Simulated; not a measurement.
# Phonons of NbAgB in the AlB2 type, part 3 of 3

The plan: relax NbAgB in the AlB2 type, check its phonons, and, if the lattice is stable, compute its Eliashberg function and ρ(T).

DFT LDA, scalar-relativistic, plane waves, PAW; PAW set soft_1.

So far, highest frequency, solved or plainly interpolated (cm⁻¹): step 4 (lattice stability: q 2×2×2, k 6×6×6) 486; step 5 (k-mesh 6×6×8, q mesh 3×3×2) 499. Also lowest on path (cm⁻¹): step 4 -129; step 5 -116. The relaxed cell has a = 3.892, c = 3.015 Å (conventional setting).

The structure was built from a prototype and need not be the compound's stable phase.

**6. Phonons by linear response: Fermi–Dirac smearing of 0.3 eV**

The phonons are repeated on the same meshes with a wide Fermi–Dirac smearing, to see whether the soft mode comes from sharp features of the Fermi surface.

Contents of input.yaml:

```yaml
crystal:
  lattice:
    - [3.8922645696, 0.0, 0.0]
    - [-1.9461322848, 3.3707999955, 0.0]
    - [0.0, 0.0, 3.0152166112]
  atoms:
    - { symbol: Nb, position: [0.0, 0.0, 0.0] }
    - { symbol: B, position: [0.3333333333, 0.6666666667, 0.5] }
    - { symbol: Ag, position: [0.6666666667, 0.3333333333, 0.5] }
kpoints:
  mp_grid: { grid: [6, 6, 8] }
hamiltonian:
  xc: lda
  pseudopotentials: { kind: paw, paw: { folder: soft_1 }, xc_functional: pbe }
scf:
  occupations: { method: fermi_dirac, width: 0.3 }
output:
  eigenvalues: true
phonons:
  method: dfpt
  qmesh: [3, 3, 2]
  temperatures: { t_max: 1000, t_step: 50 }
  qpath:
    path:
      - [[0.0, 0.0, 0.0], [0.5, 0.0, 0.0], [0.33333333, 0.33333333, 0.0], [0.0, 0.0, 0.0], [0.0, 0.0, 0.5], [0.5, 0.0, 0.5], [0.33333333, 0.33333333, 0.5], [0.0, 0.0, 0.5]]
      - [[0.5, 0.0, 0.5], [0.5, 0.0, 0.0]]
      - [[0.33333333, 0.33333333, 0.5], [0.33333333, 0.33333333, 0.0]]
    npoints: 10
```

Run with:

```
> dft run input.yaml --threads 4 --pin off --max-ram 12288MiB --backend cpu --events-out ev --progress --plain --runs-dir out
```

Numbers of over 12 decimals in the logs are rounded to 6 here.

The program printed:

```text
band count auto-derived: 23 (N_el = 35.0; filled up to band 18; 22 by the electrons, moments and atoms)
[...]
Crystal: 3 atoms, lattice volume = 39.560 Å³
Basis set: ecut = 420 eV, 743 PW (Γ), exchange–correlation on 54×54×48 points (8 copies of the dense FFT grid, shifted against one another)
Bands: 23, of which v1, the nominal top of the filled ones, is band 18 counted from 1 (17 counted from 0)
Symmetry: 12 space group operations
k-points: 35 of 288 (time reversal used)
[...]
SCF iter   1: F=—  HF=-12053.019534 eV  |F-HF|=—  |Δ(HF+E_count)|=         —  Δρ=1.82e-1  dr2=1.71e1  ethr=3.10e-3  ⟨swp⟩=4.1  Hψ=2843  notcnv=0
[...]
SCF iter  11: F=-12049.459353 eV  HF=-12049.459353 eV  |F-HF|=0.00e0  |Δ(HF+E_count)|=  2.91e-11  Δρ=3.67e-8  dr2=6.96e-13  ethr=1.00e-12  ⟨swp⟩=5.2  Hψ=3259  notcnv=0
SCF 1 converged in 11 iterations: F = -12049.459353 eV  dr2 = 6.96e-13
[...]
SCF converged after 11 iterations
Free energy (F): -12049.459353 eV
[...]
Internal energy: -12049.018335 eV  (E = F + TS)
E sigma→0 (E₀):  -12049.238844 eV
Entropy (-TS):   -0.441018 eV (-147.006 meV/atom)
Fermi energy:    18.017758 eV
[...]
--- Band table (eV; the first three rows and the last of 35) ---
  k-point 0: bands = [... 14 lower, 15.7959, 15.7959, 16.3389, 19.9654, 19.9654, 20.5802, 21.5439, 23.0178, ... 1 higher]
  k-point 1: bands = [... 14 lower, 16.1000, 16.1000, 16.6451, 19.5225, 19.5225, 19.8462, 21.6246, 23.1697, ... 1 higher]
  k-point 2: bands = [... 14 lower, 16.6123, 16.8995, 16.8995, 18.8624, 18.8624, 19.4861, 21.7391, 22.6203, ... 1 higher]
  k-point 34: bands = [... 14 lower, 14.6552, 15.3496, 16.3616, 16.6178, 20.6873, 21.3474, 21.7555, 21.8408, ... 1 higher]
[...]
ASR residual: 1.966e-3 → 0.000e0 eV/Å²; symmetrization residual: 3.120e-6 eV/Å²
  ASR residual per site (eV/Å²): 1.97e-3 1.84e-4 2.33e-4
  Γ frequencies (cm⁻¹): -41.89 0.00 0.00 0.00 191.84 243.13 243.13 449.68 449.68
--- Phonons (arbitrary-q DFPT): 6 irreducible q on the 3×3×2 mesh ---
[...]
interpolated dispersion: 93 rows × 9 modes
[...]
```

Run time: 75 s. Hardware: 4 threads of Arm Neoverse V2, shared host; peak memory 0.63 GiB; 4.8 min of CPU time.

This step gave:

```yaml
share_of_imaginary_modes_in_the_plain_interpolation_between_solved_wavevectors: 0.0869
highest_frequency_solved_or_plainly_interpolated: 494.6 cm⁻¹
```

Solved on the 3×3×2 mesh alone; all other wavevectors are interpolated. The phonon branches at the labelled points (cm⁻¹):

| point | branch 1 | branch 2 | branch 3 | branch 4 | branch 5 | branch 6 | branch 7 | branch 8 | branch 9 |
| --- | --- | --- | --- | --- | --- | --- | --- | --- | --- |
| Γ | -42 | 0 | 0 | 0 | 192 | 243 | 243 | 450 | 450 |
| halfway | -61 | -22 | 83 | 107 | 184 | 234 | 245 | 456 | 463 |
| M | -48 | -43 | 119 | 142 | 168 | 225 | 248 | 464 | 475 |
| halfway | -23 | -16 | 125 | 147 | 160 | 202 | 262 | 453 | 488 |
| K | 36 | 39 | 138 | 144 | 157 | 182 | 270 | 447 | 495 |
| halfway | -59 | -17 | 93 | 117 | 181 | 224 | 252 | 453 | 470 |
| Γ | -42 | 0 | 0 | 0 | 192 | 243 | 243 | 450 | 450 |
| halfway | 61 | 100 | 100 | 129 | 207 | 229 | 229 | 445 | 445 |
| A | 68 | 168 | 168 | 182 | 193 | 193 | 232 | 440 | 440 |
| halfway | 43 | 121 | 141 | 166 | 187 | 228 | 249 | 441 | 453 |
| L | -85 | 108 | 111 | 164 | 184 | 240 | 266 | 442 | 468 |
| halfway | -87 | 80 | 102 | 181 | 188 | 244 | 262 | 445 | 467 |
| H | -90 | 53 | 95 | 179 | 205 | 249 | 257 | 448 | 467 |
| halfway | 6 | 116 | 125 | 176 | 185 | 232 | 251 | 442 | 456 |
| A | 68 | 168 | 168 | 182 | 193 | 193 | 232 | 440 | 440 |
| jump to L | -85 | 108 | 111 | 164 | 184 | 240 | 266 | 442 | 468 |
| halfway | -32 | 68 | 87 | 136 | 209 | 230 | 249 | 453 | 471 |
| M | -48 | -43 | 119 | 142 | 168 | 225 | 248 | 464 | 475 |
| jump to H | -90 | 53 | 95 | 179 | 205 | 249 | 257 | 448 | 467 |
| halfway | 43 | 70 | 79 | 109 | 224 | 228 | 250 | 447 | 481 |
| K | 36 | 39 | 138 | 144 | 157 | 182 | 270 | 447 | 495 |

The phonon branches as a text plot (rows in cm⁻¹):

```
    482 |     ********                                ****  *****
    458 |*********************      *************  **************
    434 |                     ************   ********
    409 |
    385 |
    361 |
    336 |
    312 |
    288 |
    263 |       *******              **********    ***    **  ***
    239 |*******       *******  ********************* ********
    215 |     ***    **       **  **       *    **   **  *** **
    190 |****    **** ********  *********************  *       **
    166 |    ****** **         **********      *****    ****    *
    141 |    *********        **   ***          *   * ** *      *
    117 |   ******  ***      **     *****     **   ***   *  ** *
     93 |  **         ***   **          ******     ** * * **  *
     68 |  *           **   * ******     ** *   ***  ***   *****
     44 | *       **       ***      *      *           *  *  * **
     20 |*       *  *    *                             *
     -5 |***        ** *****                   *        *
    -29 |   **  *    **              *                * **  *
    -53 |*******      *****                   *      *   *
    -78 |                             ********     **     **
         Γ     M   K      Γ      A     L   H     A|L    M|H     K
```

Lowest modes at the softest wavevector of the mesh. The modes at q = (-0.333, -0.333, 0.500) (shares of kinetic energy by element, %) (negative means imaginary):

| mode | frequency (cm⁻¹) | Nb % | B % | Ag % |
| --- | --- | --- | --- | --- |
| 1 | -89.9 | 43 | 0 | 57 |
| 2 | 53.3 | 40 | 4 | 56 |
| 3 | 95.0 | 2 | 98 | 0 |
| 4 | 179.1 | 98 | 2 | 0 |
| 5 | 204.6 | 0 | 0 | 100 |
| 6 | 248.6 | 57 | 0 | 43 |

Displacements in mode 1 (-89.9 cm⁻¹), the largest set to 1, in the home cell (x, y, z of the real part, then of the imaginary part):
```
Nb1  0.58  0.33  0.00 -0.33  0.58  0.00
B2   0.00  0.00  0.00  0.00  0.00  0.00
Ag3  0.00  0.00  1.00  0.00  0.00  0.00
```

Displacements in mode 4 (179.1 cm⁻¹), the largest set to 1, in the home cell (x, y, z of the real part, then of the imaginary part):
```
Nb1 0.00 1.00 0.00 1.00 0.00 0.00
B2  0.00 0.00 0.57 0.00 0.00 0.00
Ag3 0.00 0.00 0.00 0.00 0.00 0.00
```

Among the solved wavevectors the lowest mode, translations apart, is -89.9 cm⁻¹, imaginary.

**7. Results**

```
phonon run of the rows without a label of their own : LDA, q 3×3×2, k 6×6×8
softest mode on the q mesh                          : -114 cm⁻¹ at q = (0.333, 0, 0)
highest frequency, solved or plainly interpolated   : 499 cm⁻¹
```

The lattice is dynamically unstable at this level: a mode at q = (0.333, 0, 0) is imaginary, 114i cm⁻¹, so no harmonic coupling constant or resistivity is defined for this structure. These meshes are coarse, and single modes of a metal can move by tens of cm⁻¹ with the k mesh. The phonon runs are not spin-polarised. The PAW files were made for PBE; under other functionals the run regenerates their frozen core. The structure was built by hand as an ordered model, and its stability against other phases was not tested.

[Logs are printed without paths, hosts, clocks, repeated set-up lines and the standing remarks that a program may print on its own settings, such as how far it seeks lower states.]

[Hosts, paths, dates, database ids (printed as entryN), source tags and the programs' standing remarks are cut or masked in the printed files.]
